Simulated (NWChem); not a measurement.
Molecule: CH6BClSi; SMILES CB([SiH3])Cl

Results from NWChem. Structure relaxed at the PBE-D3(BJ)/def2-SVP level. LC-ωPBE (HJS hole) with def2-SVP; x = 1 − exp(−ω/0.25 bohr⁻¹) is a scale chosen for this fit.

```csv
row,x,−ε(HOMO) (eV)
ω = 0.10,0.330,7.97
ω = 0.15,0.451,withheld
ω = 0.20,0.551,9.12
ω = 0.50,0.865,10.93
ω = 0.60,0.909,11.21
```

### Question
Fit a straight line of the last column on the one before it, predict the withheld value, and compare with the run.

### Answer

1. Means of the 4 shown rows: x = 0.6638, y = 9.808. Slope Σ(x − x̄)(y − ȳ)/Σ(x − x̄)² = 1.261/0.2248 = 5.609; intercept 6.085.
2. The shown rows scatter about the line by 0.035 (root mean square); the largest residual is -0.06, at ω = 0.20.
3. At x = 0.451 (ω = 0.15; inside the shown range) the line gives 8.61.
4. The run gives 8.59, -0.02 from the line, 0.6 times the scatter.
